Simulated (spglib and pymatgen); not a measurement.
```
CELL_PARAMETERS angstrom
      7.47071     0.00000     0.00000
     -3.73536     6.46982     0.00000
      0.00000     0.00000     5.29144
ATOMIC_POSITIONS crystal
  Tl 0.16909 0.33819 0.25000
  Tl 0.83091 0.66181 0.75000
  Tl 0.83091 0.16909 0.75000
  Tl 0.16909 0.83091 0.25000
  Tl 0.66181 0.83091 0.25000
  Tl 0.33819 0.16909 0.75000
  Bi 0.33333 0.66667 0.75000
  Bi 0.66667 0.33333 0.25000
```

Question: Compute the reciprocal basis b1, b2, b3 (a_i·b_j = 2π δ_ij).

Answer: rows in 1/Å:
```
0.8410  0.4856  0.0000
0.0000  0.9712  0.0000
0.0000  0.0000  1.1874
```

Zone volume 0.9699 Å⁻³.

Question: How many irreducible k-points remain of a Γ-centred 5×5×6 mesh, with time reversal?

Answer: 20 of 150.

Question: Give a standard band path and its points in this reciprocal basis.

Answer: This is not unique; one that fits is the path of Hinuma et al. (seekpath, lattice type hP2): Γ–M, M–K, K–Γ, Γ–A, A–L, L–H, H–A, L–M, H–K.

```
point      k1      k2      k3
-----  ------  ------  ------
Γ      0.0000  0.0000  0.0000
M      0.5000  0.0000  0.0000
K      0.3333  0.3333  0.0000
A      0.0000  0.0000  0.5000
L      0.5000  0.0000  0.5000
H      0.3333  0.3333  0.5000
```

Coordinates from mp-1006059 of the Materials Project (computed, not measured). (spglib and pymatgen; tolerance 0.01 Å.)
